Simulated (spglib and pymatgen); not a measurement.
**Ce₂Ti₂SiO₉: a form to analyse**

The cell below is in an arbitrary setting: basis, origin, orientation and order of atoms are not standard.

```cif
data_Ce4O18Si2Ti4
_chemical_formula_sum 'Ce4 O18 Si2 Ti4'
_space_group_name_H-M_alt 'P 1'
_space_group_IT_number 1
_cell_length_a 8.98276
_cell_length_b 9.63536
_cell_length_c 8.98276
_cell_angle_alpha 94.574
_cell_angle_beta 37.619
_cell_angle_gamma 117.867
loop_
_space_group_symop_operation_xyz
  'x, y, z'
loop_
_atom_site_label
_atom_site_type_symbol
_atom_site_fract_x
_atom_site_fract_y
_atom_site_fract_z
_atom_site_occupancy
Ce1 Ce 0.67382 0.15951 0.32787 1
Ce2 Ce 0.34802 0.15011 0.02087 1
Ce3 Ce 0.40142 0.77971 0.81507 1
Ce4 Ce 0.07562 0.77031 0.50807 1
O1 O 0.15592 0.27431 0.58037 1
O2 O 0.48392 0.44911 0.06937 1
O3 O 0.59352 0.65551 0.25557 1
O4 O 0.08182 0.64901 0.75687 1
O5 O 0.99452 0.44911 0.55877 1
O6 O 0.45292 0.70001 0.02597 1
O7 O 0.97932 0.32841 0.29557 1
O8 O 0.48412 0.98091 0.98197 1
O9 O 0.97072 0.98091 0.49537 1
O10 O 0.26532 0.94891 0.85397 1
O11 O 0.29652 0.22981 0.80997 1
O12 O 0.77872 0.94891 0.34057 1
O13 O 0.77012 0.60141 0.54037 1
O14 O 0.66762 0.28081 0.07907 1
O15 O 0.10272 0.96491 0.68997 1
O16 O 0.26552 0.48071 0.76657 1
O17 O 0.75492 0.48071 0.27717 1
O18 O 0.64672 0.96491 0.14597 1
Si1 Si 0.52162 0.44751 0.59967 1
Si2 Si 0.22782 0.48231 0.23627 1
Ti1 Ti 0.90432 0.91311 0.05117 1
Ti2 Ti 0.84512 0.01671 0.78477 1
Ti3 Ti 0.11452 0.46491 0.67817 1
Ti4 Ti 0.63492 0.46491 0.15777 1
```

Q: Find the space group, the conventional cell and the occupied Wyckoff positions.

A: Monoclinic, point group 2/m, Pearson symbol mS56; the primitive cell holds 28 atoms. Sites, in one of the equivalent choices of origin:

Space group C2/m (No. 12); a = 17.006 Å, b = 5.793 Å, c = 7.700 Å, α = 90.00°, β = 111.20°, γ = 90.00°

```csv
atom,site,symmetry,x,y,z
Ce,4i,m,0.1045,0.0000,0.6946
Ce,4i,m,0.2119,0.0000,0.3148
Ti,4i,m,0.4186,0.0000,0.5518
Ti,4g,2,0.0000,0.2398,0.0000
Si,4i,m,0.3357,0.0000,0.0174
O,4i,m,0.0282,0.5000,0.1906
O,8j,1,0.1633,0.2567,0.4840
O,4i,m,0.3431,0.0000,0.2351
O,4i,m,0.0230,0.0000,0.1841
O,8j,1,0.1197,0.2553,0.0158
O,4h,2,0.5000,0.2280,0.5000
O,4i,m,0.2589,0.5000,0.1365
```

Structure: Materials Project mp-560000, relaxed with DFT. Worked out with spglib and pymatgen to 0.01 Å.
